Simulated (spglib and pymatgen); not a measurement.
Simulated powder pattern, Cu Kα1, λ = 1.54056 Å (kinematic, ideal powder, no thermal factors, no anomalous dispersion; the 14 strongest lines at most, above 1 %, up to 2θ = 90°):

```
2θ (°)  I/Imax (%)
------  ----------
28.85           20
31.04           30
33.44           11
35.37           21
36.99          100
46.27           31
47.58           13
53.71          6.5
59.18           25
59.77           17
68.88           12
71.40          6.7
72.41         10.0
85.95          8.4
```

Q: Pick the candidate that matches the pattern.
A) PrCrGe3, P6₃/mmc (No. 194), a = b = 6.1838 Å, c = 5.7578 Å, α = β = 90.00°, γ = 120.00°
B) PrCoGe3, I4mm (No. 107), a = b = 4.3083 Å, c = 9.8414 Å, α = β = γ = 90.00°
C) NbCrGe, P-62m (No. 189), a = b = 6.7698 Å, c = 3.3773 Å, α = β = 90.00°, γ = 120.00°
D) Cr2GeC, P6₃/mmc (No. 194), a = b = 2.9820 Å, c = 12.2174 Å, α = β = 90.00°, γ = 120.00°

A: A, PrCrGe3, P6₃/mmc (No. 194), a = b = 6.1838 Å, c = 5.7578 Å, α = β = 90.00°, γ = 120.00°

Other candidates: PrCoGe3, DFT-relaxed, Materials Project mp-13125; NbCrGe, DFT-relaxed, Materials Project mp-21440; Cr2GeC, DFT-relaxed, Materials Project mp-19821.

Coordinates from mp-13007 of the Materials Project (computed, not measured). Worked out with spglib and pymatgen to 0.01 Å.
